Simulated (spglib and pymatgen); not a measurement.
Total pair distribution g(r) of the ideal crystal, all pairs weighted alike, broadened by a Gaussian of σ = 0.08 Å:

```
r (Å) | g(r)
      1.4 |  0.00
      1.5 |  0.01
      1.6 | # 0.20
      1.7 | ######### 1.22
      1.8 | ############ 1.62
      1.9 | ### 0.45
      2.0 |  0.03
      2.1 |  0.04
      2.2 | ##### 0.71
      2.3 | ######################## 3.23
      2.4 | ############################## 4.09
      2.5 | ############# 1.74
      2.6 | ## 0.31
      2.7 | # 0.14
      2.8 | #### 0.56
      2.9 | ######## 1.05
      3.0 | ########### 1.56
      3.1 | ######### 1.25
      3.2 | ###### 0.83
      3.3 | ##### 0.65
      3.4 | ## 0.22
      3.5 | ## 0.24
      3.6 | #### 0.58
      3.7 | ########### 1.50
      3.8 | ############### 2.03
      3.9 | ############ 1.70
      4.0 | ###### 0.79
      4.1 | ### 0.34
      4.2 | # 0.17
      4.3 | ### 0.39
      4.4 | ########### 1.47
      4.5 | ############ 1.62
      4.6 | ###### 0.82
      4.7 | ##### 0.62
      4.8 | ######### 1.22
      4.9 | ############# 1.84
      5.0 | ######### 1.19
      5.1 | ########## 1.32
      5.2 | ############ 1.64
      5.3 | ######## 1.02
      5.4 | ###### 0.85
      5.5 | ###### 0.75
      5.6 | ##### 0.62
      5.7 | ##### 0.61
      5.8 | ### 0.42
      5.9 | #### 0.54
      6.0 | ######## 1.07
```

### Question
Pick the candidate that matches the pair distribution.
A) BP, P6₃mc (No. 186), a = b = 3.1883 Å, c = 5.2901 Å, α = β = 90.00°, γ = 120.00°
B) TiAl3, I4/mmm (No. 139), a = b = 3.8222 Å, c = 8.5613 Å, α = β = γ = 90.00°
C) Ti3B4, Immm (No. 71), a = 3.0353 Å, b = 3.2598 Å, c = 13.7253 Å, α = β = γ = 90.00°

### Answer
C, Ti3B4, Immm (No. 71), a = 3.0353 Å, b = 3.2598 Å, c = 13.7253 Å, α = β = γ = 90.00°

Other candidates: TiAl3, DFT-relaxed, Materials Project mp-542915; BP, DFT-relaxed, Materials Project mp-1008559.

The structure is the DFT-relaxed one (GGA, GGA+U or r2SCAN) of Materials Project entry mp-1025170. Analysis: spglib and pymatgen, 0.01 Å.
